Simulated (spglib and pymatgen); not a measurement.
## Dy5Mg5Al12(Fe2Si3)2 in P4/mmm

```cif
data_Al12Dy5Fe4Mg5Si6
_chemical_formula_sum 'Dy5 Mg5 Al12 Fe4 Si6'
_space_group_name_H-M_alt 'P4/mmm'
_space_group_IT_number 123
_space_group_name_Hall '-P 4 2'
_cell_length_a 11.88343
_cell_length_b 11.88343
_cell_length_c 3.99308
_cell_angle_alpha 90.000
_cell_angle_beta 90.000
_cell_angle_gamma 90.000
loop_
_atom_site_label
_atom_site_type_symbol
_atom_site_symmetry_multiplicity
_atom_site_Wyckoff_symbol
_atom_site_fract_x
_atom_site_fract_y
_atom_site_fract_z
_atom_site_occupancy
Dy1 Dy 4 n 0.25160 0.50000 0.00000 1
Dy2 Dy 1 a 0.00000 0.00000 0.00000 1
Mg1 Mg 4 j 0.20220 0.20220 0.00000 1
Mg2 Mg 1 d 0.50000 0.50000 0.50000 1
Al1 Al 8 q 0.11230 0.37290 0.50000 1
Al2 Al 4 k 0.33180 0.33180 0.50000 1
Fe1 Fe 4 l 0.00000 0.30510 0.00000 1
Si1 Si 4 m 0.00000 0.18780 0.50000 1
Si2 Si 2 f 0.00000 0.50000 0.00000 1
```

**Question.** Decompose the zone-centre vibrations into irreducible representations and say which are IR or Raman active.

**Answer.** Point group 4/mmm, 32 atoms in the primitive cell, 96 modes. Γ = 7A1g + 7A2g + 7B1g + 7B2g + 7Eg + A1u + 9A2u + 3B1u + 5B2u + 18Eu. Acoustic: A2u + Eu. IR active: 8A2u + 17Eu. Raman active: 7A1g + 7B1g + 7B2g + 7Eg. Silent: 7A2g + A1u + 3B1u + 5B2u. (Labels as in phonopy's character tables, standard setting.)

The structure is the DFT-relaxed one (GGA, GGA+U or r2SCAN) of Materials Project entry mp-1200833. By spglib and pymatgen, symprec 0.01 Å.
